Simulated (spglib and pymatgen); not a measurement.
An unreduced description of a crystal follows.

```yaml
crystal:
  lattice:
    - [-0.36574, 4.18777, 4.85292]
    - [-6.92655, 2.94849, -3.06639]
    - [-7.56805, -9.68246, 7.78500]
  atoms:
    - { symbol: Ba, position: [0.03508, 0.03415, 0.61370] }
    - { symbol: Ba, position: [0.53508, 0.53415, 0.97256] }
    - { symbol: Ba, position: [0.53508, 0.28349, 0.47256] }
    - { symbol: Ba, position: [0.03508, 0.78349, 0.11370] }
    - { symbol: Ba, position: [0.03508, 0.28434, 0.11796] }
    - { symbol: Ba, position: [0.53508, 0.03330, 0.96830] }
    - { symbol: Ba, position: [0.03508, 0.53330, 0.61796] }
    - { symbol: Ba, position: [0.53508, 0.78434, 0.46830] }
    - { symbol: O, position: [0.53508, 0.03190, 0.75918] }
    - { symbol: O, position: [0.75749, 0.27985, 0.63631] }
    - { symbol: O, position: [0.31267, 0.53779, 0.13631] }
    - { symbol: O, position: [0.75749, 0.53779, 0.13631] }
    - { symbol: O, position: [0.81267, 0.77985, 0.94995] }
    - { symbol: O, position: [0.31267, 0.27985, 0.63631] }
    - { symbol: O, position: [0.81233, 0.52932, 0.45312] }
    - { symbol: O, position: [0.25783, 0.52932, 0.45312] }
    - { symbol: O, position: [0.81267, 0.03779, 0.44995] }
    - { symbol: O, position: [0.25749, 0.77985, 0.94995] }
    - { symbol: O, position: [0.25783, 0.28832, 0.95312] }
    - { symbol: O, position: [0.75783, 0.78832, 0.63314] }
    - { symbol: O, position: [0.53508, 0.78574, 0.25918] }
    - { symbol: O, position: [0.25749, 0.03779, 0.44995] }
    - { symbol: O, position: [0.31233, 0.02932, 0.13314] }
    - { symbol: O, position: [0.75783, 0.02932, 0.13314] }
    - { symbol: O, position: [0.31233, 0.78832, 0.63314] }
    - { symbol: O, position: [0.81233, 0.28832, 0.95312] }
    - { symbol: O, position: [0.03508, 0.28574, 0.32708] }
    - { symbol: O, position: [0.03508, 0.53190, 0.82708] }
    - { symbol: Sb, position: [0.53508, 0.54466, 0.22561] }
    - { symbol: Sb, position: [0.53508, 0.27298, 0.72561] }
    - { symbol: Sb, position: [0.03508, 0.77298, 0.86065] }
    - { symbol: Sb, position: [0.03508, 0.52545, 0.36387] }
    - { symbol: Sb, position: [0.03508, 0.04466, 0.36065] }
    - { symbol: Sb, position: [0.53508, 0.79219, 0.72239] }
    - { symbol: Sb, position: [0.03508, 0.29219, 0.86387] }
    - { symbol: Sb, position: [0.53508, 0.02545, 0.22239] }
```

Problem. Reduce this cell to its standard setting and name the space group.

Solution. Orthorhombic, point group mmm, Pearson symbol oP36; the primitive cell holds 36 atoms. Sites, in one of the equivalent choices of origin:

Space group Pnma (No. 62); a = 14.548 Å, b = 6.420 Å, c = 8.129 Å, α = β = γ = 90.00°

```
atom  site  symmetry       x       y       z
----  ----  --------  ------  ------  ------
Ba      4c       .m.  0.0748  0.2500  0.6255
Ba      4c       .m.  0.0706  0.2500  0.1247
Sb      4c       .m.  0.1793  0.7500  0.3666
Sb      4c       .m.  0.3175  0.2500  0.3858
O       4c       .m.  0.2161  0.7500  0.1269
O       8d         1  0.0900  0.5272  0.3705
O       8d         1  0.4068  0.0276  0.3790
```

The structure is the DFT-relaxed one (GGA, GGA+U or r2SCAN) of Materials Project entry mp-765493. Analysis: spglib and pymatgen, 0.01 Å.
